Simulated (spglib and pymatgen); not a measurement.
Space group Pbam (No. 55); a = 7.5877 Å, b = 23.5803 Å, c = 4.5879 Å, α = β = γ = 90.00°

```
atom  site  symmetry       x       y       z
----  ----  --------  ------  ------  ------
Ca      4g       ..m  0.0347  0.0886  0.0000
Ca      4g       ..m  0.2292  0.2552  0.0000
Ca      2c     ..2/m  0.0000  0.5000  0.0000
Al      4h       ..m  0.1823  0.3792  0.5000
Bi      4g       ..m  0.4633  0.1362  0.0000
Bi      4h       ..m  0.4893  0.3117  0.5000
Bi      4h       ..m  0.2933  0.4975  0.5000
```

Primitive lattice vectors (Å):
```
 7.5877   0.0000   0.0000
 0.0000  23.5803   0.0000
 0.0000   0.0000   4.5879
```

Compute the reciprocal basis b1, b2, b3 (a_i·b_j = 2π δ_ij).

rows in 1/Å:
```
0.8281  0.0000  0.0000
0.0000  0.2665  0.0000
0.0000  0.0000  1.3695
```

Zone volume 0.3022 Å⁻³.

Reduce the Γ-centred 4×1×6 Monkhorst–Pack mesh by symmetry and time reversal: how many points are left?

12 of 24.

Structure: Materials Project mp-28088, relaxed with DFT. Analysis: spglib and pymatgen, 0.01 Å.
